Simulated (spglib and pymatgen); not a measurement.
A powder of Ba7Ru4Br2O15 is trigonal.

Simulated powder pattern, Cu Kα, λ = 1.54184 Å (kinematic, ideal powder, no thermal factors, no anomalous dispersion; the 18 strongest lines at most, above 1 %, up to 2θ = 90°):

| 2θ (°) | I/Imax (%) |
|---|---|
| 4.96 | 100 |
| 9.93 | 6.2 |
| 17.68 | 8.3 |
| 18.60 | 7.2 |
| 24.10 | 15 |
| 29.21 | 54 |
| 30.31 | 96 |
| 32.02 | 17 |
| 39.09 | 11 |
| 39.67 | 11 |
| 42.59 | 26 |
| 44.67 | 9.9 |
| 53.17 | 19 |
| 53.85 | 19 |
| 54.93 | 7.5 |
| 63.05 | 16 |
| 70.97 | 8.6 |
| 87.52 | 10 |

**Question.** What lattice and cell parameters give these lines?

**Answer.** Centring R, a = b = 5.8978 Å, c = 53.4453 Å, α = β = 90.00°, γ = 120.00°. Lines: 4.96° (0003), 9.93° (0006), 17.68° (0 1 -1 2), 18.60° (1 0 -1 4), 24.10° (1 0 -1 10), 29.21° (0 1 -1 14), 30.31° (1 1 -2 0), 32.02° (1 0 -1 16), 39.09° (0 2 -2 10), 39.67° (1 1 -2 15), 42.59° (2 0 -2 14), 44.67° (0 2 -2 16), 53.17° (1 2 -3 14), 53.85° (3 0 -3 0), 54.93° (2 1 -3 16), 63.05° (2 2 -4 0), 70.97° (3 1 -4 14), 87.52° (4 1 -5 0). The structure behind the pattern has space group R-3m, hexagonal axes (No. 166); the lines alone need not fix it.

Structure: Materials Project mp-556877, relaxed with DFT. Analysis: spglib and pymatgen, 0.01 Å.
